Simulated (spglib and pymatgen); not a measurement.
Space group P6₃mc (No. 186); a = 4.136 Å, b = 4.136 Å, c = 5.923 Å, α = 90.00°, β = 90.00°, γ = 120.00°

```tsv
atom	site	symmetry	x	y	z
La	2b	3m.	0.6667	0.3333	0.4975
N	2b	3m.	0.3333	0.6667	0.4124
```

The cell is strained by -3 % along [010]; perpendicular directions and fractional coordinates are kept.

Task: Which space group has the crystal after this change?

Result: Orthorhombic, point group mm2 (order 4, from 12), Pearson symbol oS8. Geometry alone; nothing is said of energy. Sites in one of the equivalent settings:

Space group Cmc2₁ (No. 36); a = 4.012 Å, b = 7.164 Å, c = 5.923 Å, α = β = γ = 90.00°

```json
[
 {"atom": "La", "site": "4a", "symmetry": "m..", "x": "0.0000", "y": "0.3333", "z": "0.0025"},
 {"atom": "N", "site": "4a", "symmetry": "m..", "x": "0.0000", "y": "0.6667", "z": "0.0876"}
]
```

Coordinates from mp-567290 of the Materials Project (computed, not measured). (spglib and pymatgen; tolerance 0.01 Å.)
